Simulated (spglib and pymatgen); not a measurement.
Sc6Al16Ni7: a form to analyse

An unreduced description of a crystal follows.

```xyz
29
Lattice="6.7788 4.7943 -1.9854 -0.7548 8.4930 -0.4221 -1.1240 4.5454 7.1383" Properties=species:S:1:pos:R:3 pbc="T T T"
Al    -0.1733     2.4813     1.3079
Al     3.3371    11.5377     4.5956
Al     4.0851     8.5130    -0.1545
Al    -0.3083     9.1743     4.7961
Al     3.6270     7.2423     3.9795
Al     1.0422    11.4048     6.0267
Al     1.7082     5.5888     3.0224
Al     5.5143     7.3017     1.8005
Al     4.5832    13.9092     4.9896
Al    -0.8123     6.8262     3.5454
Al     0.0860     4.7379     5.0166
Al     0.2789     6.8000     1.0673
Al     4.9774     9.4728     5.2101
Al     1.3321     7.1095     5.4105
Al     4.3376     5.6716    -0.0133
Al     1.4556     8.4302     2.8812
Ni    -0.4928     4.6537     2.4266
Ni     1.9572    13.5701     4.7920
Ni     2.8966     7.0509     1.4339
Ni     2.3346     9.3236     5.0031
Ni    -1.4322    11.1729     5.7847
Ni    -0.8702     8.9002     2.2156
Ni    -1.0548     6.9264     5.9958
Sc     1.4117     9.4681     0.2137
Sc     0.9714    11.2486     3.0099
Sc     1.8708     4.3020     0.4704
Sc     4.0670    11.3461    -0.5641
Sc     3.9224     9.7998     2.3975
Sc     3.6267    13.1266     2.2321
```

Question: Determine the space group and list the independent atoms.

Answer: Cubic, point group m-3m, Pearson symbol cF116; the primitive cell holds 29 atoms. Sites, in one of the equivalent choices of origin:

Space group Fm-3m (No. 225); a = 12.073 Å, b = 12.073 Å, c = 12.073 Å, α = 90.00°, β = 90.00°, γ = 90.00°

```tsv
atom	site	symmetry	x	y	z
Sc	24e	4m.m	0.0000	0.0000	0.3041
Al	32f	.3m	0.1194	0.1194	0.1194
Al	32f	.3m	0.3336	0.3336	0.3336
Ni	4a	m-3m	0.0000	0.0000	0.0000
Ni	24d	m.mm	0.0000	0.2500	0.2500
```

The structure is the DFT-relaxed one (GGA, GGA+U or r2SCAN) of Materials Project entry mp-1194264. Analysis: spglib and pymatgen, 0.01 Å.
